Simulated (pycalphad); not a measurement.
Effect of Cu content in Mg-Al-Cu

All values are pycalphad results on the COST 507 light-alloy database (1999) (1 atm), not direct measurements. The data set is of 1999 and partly superseded. Phase fractions are per mole of atoms.

```tsv
alloy	liquidus (K)	first solid	solidus (K)	phases at 500 K
Mg-3.738Al-0.4675Cu (wt.%)	902	hcp	779	hcp 0.98, TAU 0.02, QPHASE under 0.01
Mg-3.706Al-1.854Cu (wt.%)	898	hcp	784	hcp 0.96, QPHASE 0.04
Mg-3.664Al-3.666Cu (wt.%)	893	hcp	791	hcp 0.94, QPHASE 0.05, LAVES_C36 0.02
Mg-3.583Al-7.17Cu (wt.%)	882	hcp	800	hcp 0.91, LAVES_C36 0.09
```

Database names, with the compositions (at.%) that they take in these runs: LAVES_C36: Al 32-37 Cu 30-34 Mg 33; QPHASE: Al 44 Mg 38 Cu 19; TAU: Al 48-50 Mg 40 Cu 10-13.
